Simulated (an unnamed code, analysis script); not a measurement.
## MnPd: anisotropy, cost against accuracy

Aim: the energy of MnPd against the direction of its moments, and how it hangs on mesh and method.

Calculated with the unnamed code; PBE, PAW set soft_2.

This is a report of a sequence of runs, with most program output left out.

## (1) The starting structure

The structure is tetragonal, space group P4/mmm (No. 123). The conventional cell has a = 2.877 Å, b = 2.877 Å, c = 3.585 Å, α = 90.00°, β = 90.00°, γ = 90.00°. Nearest to Mn lie 8 Pd at 2.71 Å and 4 Mn at 2.88 Å. Nearest to Pd lie 8 Mn at 2.71 Å and 4 Pd at 2.88 Å. Farther neighbours are not listed.

## (2) Collinear start 1: ferro +

The order that a run ends on hangs on its start, so several orders are typed, some in doubled cells, and the lowest is carried on. The program's own search can turn an unstable start over.

input.yaml reads:

```yaml
crystal:
  lattice:
    - [2.877, 0.0, 0.0]
    - [0.0, 2.877, 0.0]
    - [0.0, 0.0, 3.585]
  atoms:
    - { symbol: Mn, position: [0.0, 0.0, 0.0], spin: 3.5 }
    - { symbol: Pd, position: [0.5, 0.5, 0.5] }
magnetization:
  spin_polarized: true
kpoints:
  mp_grid: { grid: [10, 10, 8] }
hamiltonian:
  xc: pbe
scf:
  occupations: { method: fermi_dirac, width: 0.05 }
  max_iter: 120
  convergence: { dr2_threshold: 1.0e-08 }
output:
  write_density: true
  write_potential: true
  elf: true
  volumetric_format: npy
```

Run with:

```
dft run input.yaml --threads 1 --pin off --max-ram 2560MiB --backend cpu --events-out ev --progress --plain --runs-dir out
```

It took 13 s on 1 thread of Arm Neoverse V1, shared host; peak memory 0.4 GiB.

It ends ferromagnetic, with 3.87 μB on the largest site.

## (3) Collinear start 2: antiferro q=(0,1/2,0) +-

The density is converged from the given moments; the state reached depends on that start.

input.yaml, the sections that differ from step 2:

```yaml
crystal:
  lattice:
    - [2.877, 0.0, 0.0]
    - [0.0, 5.754, 0.0]
    - [0.0, 0.0, 3.585]
  atoms:
    - { symbol: Mn, position: [0.0, 0.0, 0.0], spin: 3.5 }
    - { symbol: Mn, position: [0.0, 0.5, 0.0], spin: -3.5 }
    - { symbol: Pd, position: [0.5, 0.25, 0.5] }
    - { symbol: Pd, position: [0.5, 0.75, 0.5] }
kpoints:
  mp_grid: { grid: [10, 5, 8] }
# magnetization, hamiltonian, scf: as in step 2
# output: removed
```

The job ended after 22 s (1 thread; peak memory 0.59 GiB).

It ends antiferromagnetic, with 3.84 μB on the largest site.

## (4) Collinear start 3: antiferro q=(0,0,1/2) +-

This run holds the same structure in another cell (b 5.754 → 2.877 Å, c 3.585 → 7.170 Å).

input.yaml, the sections that differ from step 3:

```yaml
crystal:
  lattice:
    - [2.877, 0.0, 0.0]
    - [0.0, 2.877, 0.0]
    - [0.0, 0.0, 7.17]
  atoms:
    - { symbol: Mn, position: [0.0, 0.0, 0.0], spin: 3.5 }
    - { symbol: Mn, position: [0.0, 0.0, 0.5], spin: -3.5 }
    - { symbol: Pd, position: [0.5, 0.5, 0.25] }
    - { symbol: Pd, position: [0.5, 0.5, 0.75] }
kpoints:
  mp_grid: { grid: [10, 10, 4] }
# magnetization, hamiltonian, scf: as in step 3
```

Wall time 16 s (1 thread); peak memory 0.51 GiB.

It ends antiferromagnetic, with 3.88 μB on the largest site.

## (5) Collinear start 4: antiferro q=(1/2,1/2,1/2) +-

This run holds the same structure in another cell (a 2.877 → 5.754 Å, b 2.877 → 4.069 Å, c 7.170 → 4.597 Å, α 90.0 → 63.7°, β 90.0 → 51.3°, γ 90.0 → 45.0°).

input.yaml, the sections that differ from step 4:

```yaml
crystal:
  lattice:
    - [5.754, 0.0, 0.0]
    - [2.877, 2.877, 0.0]
    - [2.877, 0.0, 3.585]
  atoms:
    - { symbol: Mn, position: [0.0, 0.0, 0.0], spin: 3.5 }
    - { symbol: Mn, position: [0.5, 0.0, 0.0], spin: -3.5 }
    - { symbol: Pd, position: [0.75, 0.5, 0.5] }
    - { symbol: Pd, position: [0.25, 0.5, 0.5] }
kpoints:
  mp_grid: { grid: [9, 9, 9] }
# magnetization, hamiltonian, scf: as in step 4
```

Elapsed: 19 s, on 1 thread; peak memory 0.56 GiB.

It ends antiferromagnetic, with 3.82 μB on the largest site.

## (6) Which start is lowest

| typed order | atoms | final state | energy (meV/atom) | largest moment (μB) |
| --- | --- | --- | --- | --- |
| ferro + | 2 | ferromagnetic | 88.00 | 3.87 |
| antiferro q=(0,1/2,0) +- | 4 | antiferromagnetic | 25.49 | 3.84 |
| antiferro q=(0,0,1/2) +- | 4 | antiferromagnetic | 96.85 | 3.88 |
| antiferro q=(1/2,1/2,1/2) +- | 4 | antiferromagnetic | 0.00 | 3.82 |

The session goes on from the lowest state with moments found, typed antiferro q=(1/2,1/2,1/2) +-.

Spin moment in the atom's sphere by atom:

```csv
atom,spin moment in the atom's sphere (μB)
Mn1,3.82
Mn2,-3.82
Pd3,0.00
Pd4,0.00
```

Tables count atoms from 1; parts of the log count from 0.

## (7) Denser mesh

Levels at the Fermi energy are partly filled, so moments and energy differences can hang on the k-mesh, and the state is solved again on a denser one.

input.yaml, the sections that differ from step 5:

```yaml
crystal:
  lattice:
    - [5.754, 0.0, 0.0]
    - [2.877, 2.877, 0.0]
    - [2.877, 0.0, 3.585]
  atoms:
    - { symbol: Mn, position: [0.0, 0.0, 0.0], spin: 3.82 }
    - { symbol: Mn, position: [0.5, 0.0, 0.0], spin: -3.82 }
    - { symbol: Pd, position: [0.75, 0.5, 0.5] }
    - { symbol: Pd, position: [0.25, 0.5, 0.5] }
kpoints:
  mp_grid: { grid: [13, 13, 13] }
basis:
  ecutwfc: 420.0
checkpoint:
  read: start
  write: ck
  compress: false
  write_wavefunctions: false
  write_every: 100000
# magnetization, hamiltonian, scf: as in step 5
```

Run with:

```
dft run input.yaml --threads 2 --pin off --max-ram 5120MiB --backend cpu --events-out ev --progress --plain --runs-dir out
```

Elapsed: 21 s, on 2 threads; peak memory 0.9 GiB; 41 s of CPU time.

Spin moment in the atom's sphere by atom:

```
atom  spin moment in the atom's sphere (μB)
 Mn1                                   3.82
 Mn2                                  -3.82
 Pd3                                   0.00
 Pd4                                   0.00
```

The run ends antiferromagnetic, with a net moment of 0 μB a cell.

The folder named start holds the saved collinear state.

## (8) Moments along [001], mesh 10×10×10

Spin–orbit coupling ties the moments to the lattice. One self-consistent run is made for each direction, alike in all else, and the energies are subtracted.

input.yaml, the sections that differ from step 7:

```yaml
crystal:
  lattice:
    - [5.754, 0.0, 0.0]
    - [2.877, 2.877, 0.0]
    - [2.877, 0.0, 3.585]
  atoms:
    - { symbol: Mn, position: [0.0, 0.0, 0.0], spin: 3.82, spin_axis: [0.0, 0.0, 1.0] }
    - { symbol: Mn, position: [0.5, 0.0, 0.0], spin: 3.82, spin_axis: [0.0, 0.0, -1.0] }
    - { symbol: Pd, position: [0.75, 0.5, 0.5] }
    - { symbol: Pd, position: [0.25, 0.5, 0.5] }
kpoints:
  mp_grid: { grid: [10, 10, 10] }
magnetization:
  noncollinear: true
  spin_orbit: true
output:
  hubbard: { sites: [{ species: Mn, l: d }, { species: Pd, l: d }] }
# hamiltonian, scf, basis, checkpoint: as in step 7
```

Run with:

```
dft run input.yaml --threads 1 --pin off --max-ram 2560MiB --backend cpu --events-out ev --progress --plain --runs-dir out
```

Run time: 2.7 min. Hardware: 1 thread; peak memory 1.1 GiB.

It ends antiferromagnetic, with 3.82 μB on the largest site. The orbital moment of Mn no. 1 has a size of 0.017 μB.

Orbital moment of the d or f shell by atom:

```
atom  x (μB)  y (μB)   z (μB)    size
 Mn1  0.0000  0.0000   0.0171  0.0171
 Mn2  0.0000  0.0000  -0.0171  0.0171
 Pd3  0.0000  0.0000   0.0000  0.0000
 Pd4  0.0000  0.0000   0.0000  0.0000
```

## (9) Moments along [100], mesh 10×10×10

input.yaml, the sections that differ from step 8:

```yaml
crystal:
  lattice:
    - [5.754, 0.0, 0.0]
    - [2.877, 2.877, 0.0]
    - [2.877, 0.0, 3.585]
  atoms:
    - { symbol: Mn, position: [0.0, 0.0, 0.0], spin: 3.82, spin_axis: [1.0, 0.0, 0.0] }
    - { symbol: Mn, position: [0.5, 0.0, 0.0], spin: 3.82, spin_axis: [-1.0, 0.0, 0.0] }
    - { symbol: Pd, position: [0.75, 0.5, 0.5] }
    - { symbol: Pd, position: [0.25, 0.5, 0.5] }
# kpoints, hamiltonian, scf, basis, magnetization, output, checkpoint: as in step 8
```

Wall time 4.3 min (1 thread); peak memory 1.4 GiB.

It ends antiferromagnetic, with 3.82 μB on the largest site, -0.468 meV from the first direction. The orbital moment of Mn no. 1 has a size of 0.019 μB.

## (10) Moments along [110], mesh 10×10×10

input.yaml, the sections that differ from step 9:

```yaml
crystal:
  lattice:
    - [5.754, 0.0, 0.0]
    - [2.877, 2.877, 0.0]
    - [2.877, 0.0, 3.585]
  atoms:
    - { symbol: Mn, position: [0.0, 0.0, 0.0], spin: 3.82, spin_axis: [0.707107, 0.707107, 0.0] }
    - { symbol: Mn, position: [0.5, 0.0, 0.0], spin: 3.82, spin_axis: [-0.707107, -0.707107, 0.0] }
    - { symbol: Pd, position: [0.75, 0.5, 0.5] }
    - { symbol: Pd, position: [0.25, 0.5, 0.5] }
# kpoints, hamiltonian, scf, basis, magnetization, output, checkpoint: as in step 9
```

The job ended after 4.3 min (1 thread; peak memory 1.4 GiB).

It ends antiferromagnetic, with 3.82 μB on the largest site, -0.468 meV from the first direction. The orbital moment of Mn no. 1 has a size of 0.019 μB.

## (11) Moments along [001], mesh 13×13×13

The anisotropy is a small difference of large sums over k, so the mesh is changed to 13×13×13.

input.yaml, the sections that differ from step 10:

```yaml
crystal:
  lattice:
    - [5.754, 0.0, 0.0]
    - [2.877, 2.877, 0.0]
    - [2.877, 0.0, 3.585]
  atoms:
    - { symbol: Mn, position: [0.0, 0.0, 0.0], spin: 3.82, spin_axis: [0.0, 0.0, 1.0] }
    - { symbol: Mn, position: [0.5, 0.0, 0.0], spin: 3.82, spin_axis: [0.0, 0.0, -1.0] }
    - { symbol: Pd, position: [0.75, 0.5, 0.5] }
    - { symbol: Pd, position: [0.25, 0.5, 0.5] }
kpoints:
  mp_grid: { grid: [13, 13, 13] }
# hamiltonian, scf, basis, magnetization, output, checkpoint: as in step 10
```

The job ended after 5 min (1 thread; peak memory 1.6 GiB).

It ends antiferromagnetic, with 3.82 μB on the largest site. The orbital moment of Mn no. 1 has a size of 0.017 μB.

The spin–orbit runs not shown (2) differ from those above in the direction alone.

## (12) A run with settings changed

A test of how the program answers to a changed input.

input.yaml, the sections that differ from step 11:

```yaml
kpoints:
  mp_grid: { grid: [10, 10, 10] }
scf:
  occupations: { method: fermi_dirac, width: 0.05 }
  max_iter: 50
  convergence: { dr2_threshold: 1.0e-08 }
magnetization:
  noncollinear: true
  spin_orbit: true
  magnetic_field: 300
# crystal, hamiltonian, basis, output: as in step 11
# checkpoint: removed
```

Run with:

```
dft run input.yaml --threads 2 --pin off --max-ram 5120MiB --backend cpu --events-out ev --progress --plain --runs-dir out
```

The job ended after 0.02 s (2 threads; peak memory 0.032 GiB).

The run ended with an error.

The program's message: “Error: inconsistent input (magnetization.magnetic_field, magnetization.noncollinear): is one number, which names no direction under noncollinear: true — type the three Cartesian components in T, for e …”

The change that led to it: magnetization = {"magnetic_field": 300}.

## (13) A run with settings changed

input.yaml, as its differences from that of step 12:

```diff
@@ -11,3 +11,3 @@
 kpoints:
-  mp_grid: { grid: [10, 10, 10] }
+  mp_grid: { grid: [10, 10, 10], shift: [0.5, 0.5, 0.5] }
 hamiltonian:
@@ -16,3 +16,3 @@
   occupations: { method: fermi_dirac, width: 0.05 }
-  max_iter: 50
+  max_iter: 120
   convergence: { dr2_threshold: 1.0e-08 }
@@ -23,3 +23,2 @@
   spin_orbit: true
-  magnetic_field: 300
 output:
```

Elapsed: 5.3 min, on 2 threads; peak memory 2.1 GiB.

Against the run that it repeats: kpoints.mp_grid.shift to [0.5, 0.5, 0.5].

The net spin moment of the cell is 0 μB, against 0 μB in the run that it repeats (step 8), and the free energy moves by -0.46 meV an atom.

## (14) Side runs that gave no result

| changed | outcome |
| --- | --- |
| scf.mixing | cut off at the time limit |

## (15) Levels side by side

Directions (Cartesian, up to a sign that does not matter): [001] = (0, 0, 1); [100] = (1, 0, 0); [110] = (0.707, 0.707, 0).

Energies by direction:

```csv
method,basis,mesh,smearing (eV),E [001] (meV/cell),E [100] (meV/cell),E [110] (meV/cell),cost of the runs that converged (core minutes)
self-consistent,PAW,10x10x10,0.05,0,-0.4683,-0.4682,11.3
self-consistent,PAW,13x13x13,0.05,0,-0.4717,-0.4714,22.58
```

Atoms are numbered from 1 in the order of the input (the log counts from 0); those that repeat these sizes, with either sign, are left out. Spin and orbital moments of the d and f shells:

| method | basis | mesh | direction | atom | shell spin along it (μB) | orbital moment along it (μB) |
| --- | --- | --- | --- | --- | --- | --- |
| self-consistent | PAW | 10x10x10 | [001] | Mn no. 1 | 3.978 | 0.0171 |
| self-consistent | PAW | 10x10x10 | [100] | Mn no. 1 | 3.978 | 0.0192 |
| self-consistent | PAW | 10x10x10 | [110] | Mn no. 1 | 3.978 | 0.0192 |
| self-consistent | PAW | 13x13x13 | [001] | Mn no. 1 | 3.98 | 0.017 |
| self-consistent | PAW | 13x13x13 | [100] | Mn no. 1 | 3.98 | 0.0191 |
| self-consistent | PAW | 13x13x13 | [110] | Mn no. 1 | 3.98 | 0.0191 |

## (16) What came out

| Item | Value |
| --- | --- |
| easy direction among those tried, spin–orbit part | [100] and [110] (alike) |
| hardest less easiest direction, mesh 13x13x13 | 0.472 meV a cell of 4 atoms |
| orbital moment of Mn no. 1 along its axis, moments [100] | 0.0191 μB |

**Reading.** The easy direction among those tried is [100] and [110], by 0.472 meV a cell against the hardest one tried, on the mesh 13x13x13. The meshes agree on the spin–orbit part's easy direction. E([100]) − E([001]) runs from -0.472 to -0.468 meV over the levels, while their cost spans 11 to 23 core minutes. On Mn no. 1 the orbital moment's part along the typed axis, for moments [100], is parallel to the spin, 0.48 % of it. Only a few collinear orders of small cells were compared at the start, and the real order can be another. Magnetic dipole terms are not in these energies. Point dipoles of the size of the site spins add 0.087 meV for «[100]» and 0.087 meV for «[110]» against «[001]», which leaves the lowest direction as it is. Energies are free energies at a smearing of 0.05 eV, and with partly filled levels differences shift, at times strongly, as the smearing goes to zero.

[Logs and program files are shortened in this print: banners, set-up blocks, solver, clock and traceback lines can be left out without a mark of their own.]

[Logs are printed without paths, hosts, clocks, repeated set-up lines and the standing remarks that a program may print on its own settings, such as how far it seeks lower states.]

[Hosts, paths, dates, database ids (printed as entryN), source tags and the programs' standing remarks are cut or masked in the printed files.]
